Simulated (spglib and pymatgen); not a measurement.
Total pair distribution g(r) of the ideal crystal, all pairs weighted alike, broadened by a Gaussian of σ = 0.08 Å:

```
r (Å) | g(r)
      2.2 |  0.00
      2.3 |  0.01
      2.4 | ## 0.46
      2.5 | ################## 3.41
      2.6 | ############################## 5.61
      2.7 | ########### 2.10
      2.8 | # 0.24
      2.9 | #### 0.78
      3.0 | ########### 2.12
      3.1 | ####### 1.24
      3.2 | ### 0.63
      3.3 | ########### 2.04
      3.4 | ########## 1.80
      3.5 | ## 0.33
      3.6 |  0.01
      3.7 |  0.00
      3.8 |  0.00
      3.9 |  0.00
      4.0 |  0.07
      4.1 | ### 0.50
      4.2 | #### 0.71
      4.3 | ## 0.33
      4.4 | ####### 1.32
      4.5 | ################# 3.18
      4.6 | ######### 1.66
      4.7 | # 0.21
      4.8 | ## 0.40
      4.9 | ######### 1.65
      5.0 | ########### 2.00
      5.1 | ########### 2.09
      5.2 | ############## 2.61
      5.3 | ###### 1.20
      5.4 | # 0.15
      5.5 |  0.00
      5.6 |  0.03
      5.7 | ## 0.44
      5.8 | ######## 1.46
      5.9 | ###### 1.15
      6.0 | #### 0.73
```

**Question.** Which structure gives this pair distribution?
A. DyZn5, P6/mmm (No. 191), a = b = 5.2287 Å, c = 4.1760 Å, α = β = 90.00°, γ = 120.00°
B. DyZn12, I4/mmm (No. 139), a = b = 8.7670 Å, c = 5.1014 Å, α = β = γ = 90.00°
C. ZnS, P6₃mc (No. 186), a = b = 3.8089 Å, c = 12.4526 Å, α = β = 90.00°, γ = 120.00°
D. ZnS, P6₃mc (No. 186), a = b = 3.8080 Å, c = 18.6787 Å, α = β = 90.00°, γ = 120.00°

**Answer.** A, DyZn5, P6/mmm (No. 191), a = b = 5.2287 Å, c = 4.1760 Å, α = β = 90.00°, γ = 120.00°

Other candidates: ZnS, DFT-relaxed, Materials Project mp-9946; DyZn12, DFT-relaxed, Materials Project mp-1104551; ZnS, DFT-relaxed, Materials Project mp-10281.

The structure is the DFT-relaxed one (GGA, GGA+U or r2SCAN) of Materials Project entry mp-30627. Worked out with spglib and pymatgen to 0.01 Å.
